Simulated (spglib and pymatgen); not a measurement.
**BiPtPb$_{3}$: a form to analyse**

Space group P4₂/mnm (No. 136); a = 11.696 Å, b = 11.696 Å, c = 4.178 Å, α = 90.00°, β = 90.00°, γ = 90.00°

| atom | site | symmetry | x | y | z |
|---|---|---|---|---|---|
| Bi | 4g | m.2m | 0.2939 | 0.2939 | 0.5000 |
| Pt | 4f | m.2m | 0.4132 | 0.4132 | 0.0000 |
| Pb | 8i | m.. | 0.1703 | 0.4973 | 0.0000 |
| Pb | 4f | m.2m | 0.1026 | 0.1026 | 0.0000 |

Q: Which reflections appear in the electron diffraction pattern down [211]?

A: one of each Friedel pair, out to 0.76 1/Å (kinematic intensities, thin crystal, no double diffraction; above 0.5 % of the strongest):

| hkl | g (1/Å) | d (Å) | I (%) |
|---|---|---|---|
| 1 -2 0 | 0.191 | 5.231 | 7.9 |
| 0 1 -1 | 0.254 | 3.934 | 2.1 |
| 1 -1 -1 | 0.268 | 3.729 | 4.6 |
| 1 -3 1 | 0.361 | 2.769 | 99 |
| 2 -4 0 | 0.382 | 2.615 | 100 |
| 0 2 -2 | 0.508 | 1.967 | 1.9 |
| 2 -5 1 | 0.519 | 1.927 | 3.1 |
| 3 -5 -1 | 0.553 | 1.808 | 2.6 |
| 3 -6 0 | 0.574 | 1.744 | 0.7 |
| 1 -4 2 | 0.595 | 1.682 | 7.5 |
| 3 -4 -2 | 0.642 | 1.558 | 11 |
| 3 -7 1 | 0.694 | 1.441 | 17 |
| 2 -6 2 | 0.722 | 1.385 | 0.7 |
| 1 1 -3 | 0.728 | 1.373 | 0.8 |
| 2 -1 -3 | 0.743 | 1.346 | 3.8 |
| 0 3 -3 | 0.763 | 1.311 | 85 |

Structure: Materials Project mp-680530, relaxed with DFT. (spglib and pymatgen; tolerance 0.01 Å.)
